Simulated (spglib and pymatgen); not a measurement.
**TmCdNi4: one structure**

Space group F-43m (No. 216); a = b = c = 6.9182 Å, α = β = γ = 90.00°

| atom | site | symmetry | x | y | z |
|---|---|---|---|---|---|
| Tm | 4a | -43m | 0.0000 | 0.0000 | 0.0000 |
| Cd | 4c | -43m | 0.2500 | 0.2500 | 0.2500 |
| Ni | 16e | .3m | 0.6242 | 0.6242 | 0.6242 |

Problem. Compute the powder pattern for Cu Kα radiation (λ = 1.54184 Å).

Solution. Simulated powder pattern, Cu Kα, λ = 1.54184 Å (kinematic, ideal powder, no thermal factors, no anomalous dispersion; the 30 strongest lines at most, above 1 %, up to 2θ = 90°):

```json
[
 {"2θ (°)": "22.26", "d (Å)": "3.994", "I/Imax (%)": "10", "hkl": "(111)"},
 {"2θ (°)": "25.76", "d (Å)": "3.459", "I/Imax (%)": "2.9", "hkl": "(200)"},
 {"2θ (°)": "36.74", "d (Å)": "2.446", "I/Imax (%)": "59", "hkl": "(220)"},
 {"2θ (°)": "43.38", "d (Å)": "2.086", "I/Imax (%)": "100", "hkl": "(311)"},
 {"2θ (°)": "45.41", "d (Å)": "1.997", "I/Imax (%)": "18", "hkl": "(222)"},
 {"2θ (°)": "58.12", "d (Å)": "1.587", "I/Imax (%)": "3.0", "hkl": "(331)"},
 {"2θ (°)": "59.78", "d (Å)": "1.547", "I/Imax (%)": "1.2", "hkl": "(420)"},
 {"2θ (°)": "66.17", "d (Å)": "1.412", "I/Imax (%)": "21", "hkl": "(422)"},
 {"2θ (°)": "70.76", "d (Å)": "1.331", "I/Imax (%)": "30", "hkl": "(511)+(333)"},
 {"2θ (°)": "78.15", "d (Å)": "1.223", "I/Imax (%)": "22", "hkl": "(440)"},
 {"2θ (°)": "82.49", "d (Å)": "1.169", "I/Imax (%)": "2.4", "hkl": "(531)"},
 {"2θ (°)": "89.62", "d (Å)": "1.094", "I/Imax (%)": "9.4", "hkl": "(620)"}
]
```

Coordinates from mp-1072553 of the Materials Project (computed, not measured). (spglib and pymatgen; tolerance 0.01 Å.)
